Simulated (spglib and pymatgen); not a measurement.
Simulated powder pattern, Fe Kα, λ = 1.93735 Å (kinematic, ideal powder, no thermal factors, no anomalous dispersion; the 14 strongest lines at most, above 1 %, up to 2θ = 90°):

```
2θ (°)  I/Imax (%)
------  ----------
11.87           26
22.37           18
40.27           14
40.64           61
42.13          100
42.74           31
44.37           23
44.70           37
44.71           51
45.66           27
60.92           27
77.26           12
78.65           15
79.16           12
```

Question: To which candidate does the pattern belong?
(A) Pr5(In2Pt)2, Pbam (No. 55), a = 8.3177 Å, b = 18.7298 Å, c = 3.8217 Å, α = β = γ = 90.00°
(B) Pr(InPt)2, P2₁/m (No. 11), a = 10.2900 Å, b = 4.5106 Å, c = 10.3027 Å, α = γ = 90.00°, β = 117.18°
(C) Ce(InPt)2, P2₁/m (No. 11), a = 10.2795 Å, b = 4.4986 Å, c = 10.3123 Å, α = γ = 90.00°, β = 117.34°
(D) Pr4CdPt, F-43m (No. 216), a = b = c = 14.2460 Å, α = β = γ = 90.00°

Answer: A, Pr5(In2Pt)2, Pbam (No. 55), a = 8.3177 Å, b = 18.7298 Å, c = 3.8217 Å, α = β = γ = 90.00°

Other candidates: Pr(InPt)2, DFT-relaxed, Materials Project mp-1210096; Ce(InPt)2, DFT-relaxed, Materials Project mp-602328; Pr4CdPt, DFT-relaxed, Materials Project mp-1209686.

The structure is the DFT-relaxed one (GGA, GGA+U or r2SCAN) of Materials Project entry mp-1209726. By spglib and pymatgen, symprec 0.01 Å.
